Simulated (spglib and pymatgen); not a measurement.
Space group C2/c (No. 15); a = 6.1491 Å, b = 16.6091 Å, c = 12.3029 Å, α = 90.00°, β = 99.68°, γ = 90.00°

```csv
atom,site,symmetry,x,y,z
Co,4e,2,0.0000,0.5567,0.2500
W,4e,2,0.0000,0.0677,0.7500
W,4e,2,0.0000,0.2268,0.7500
Cl,8f,1,0.1292,0.1468,0.6145
Cl,8f,1,0.1486,0.4477,0.1410
Cl,8f,1,0.1593,0.2583,0.1435
Cl,8f,1,0.1321,0.0418,0.1433
Cl,8f,1,0.1114,0.6616,0.1386
```

**Question.** Decompose the zone-centre vibrations into irreducible representations and say which are IR or Raman active.

**Answer.** Point group 2/m, 26 atoms in the primitive cell, 78 modes. Γ = 18Ag + 21Bg + 18Au + 21Bu. Acoustic: Au + 2Bu. IR active: 17Au + 19Bu. Raman active: 18Ag + 21Bg. Silent: none. (Labels as in phonopy's character tables, standard setting.)

Structure: Materials Project mp-1193835, relaxed with DFT. Analysis: spglib and pymatgen, 0.01 Å.
